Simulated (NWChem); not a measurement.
```
                    SMILES  formula  geometry optimised at
-  -----------------------  -------  ---------------------
A  [O]=[W]([F])(=[O])[CH3]  CH3FO2W          PBE0/def2-SVP
B    O1[SiH2][SiH2][SiH2]1   Si3H6O          PBE0/def2-SVP
C           F[SiH2][SiH2]F  Si2H4F2    PBE-D3(BJ)/def2-SVP
D            C(F)(F)[SiH3]  CH4F2Si          PBE0/def2-SVP
```

**Question.** Rank by dipole moment, lowest first, as NWChem gives it at PW91/def2-SVP; def2 core potentials past Kr. Flexible species stand in one conformer each, which need not be the lowest.

**Answer.** B (1.13 D), D (1.49 D), C (1.82 D), A (2.84 D)
